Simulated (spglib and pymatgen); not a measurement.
# SmCuPb in P6₃/mmc

Space group P6₃/mmc (No. 194); a = 4.6188 Å, b = 4.6188 Å, c = 7.7132 Å, α = 90.00°, β = 90.00°, γ = 120.00°

```tsv
atom	site	symmetry	x	y	z
Sm	2a	-3m.	0.0000	0.0000	0.0000
Cu	2c	-6m2	0.3333	0.6667	0.2500
Pb	2d	-6m2	0.6667	0.3333	0.2500
```

All Cu atoms are moved by 0.15 Å along [100], the rest is kept.

Q: Give the symmetry of the changed crystal and its independent sites.

A: Orthorhombic, point group mm2 (order 4, from 24), Pearson symbol oS12. (No energy is implied.) Sites in one of the equivalent settings:

Space group Ama2 (No. 40); a = 7.7132 Å, b = 8.0000 Å, c = 4.6188 Å, α = β = γ = 90.00°

```json
[
 {"atom": "Sm", "site": "4a", "symmetry": "..2", "x": "0.0000", "y": "0.0000", "z": "0.0000"},
 {"atom": "Cu", "site": "4b", "symmetry": "m..", "x": "0.2500", "y": "0.1667", "z": "0.5325"},
 {"atom": "Pb", "site": "4b", "symmetry": "m..", "x": "0.2500", "y": "0.3333", "z": "0.0000"}
]
```

Structure: Materials Project mp-1077744, relaxed with DFT. By spglib and pymatgen, symprec 0.01 Å.
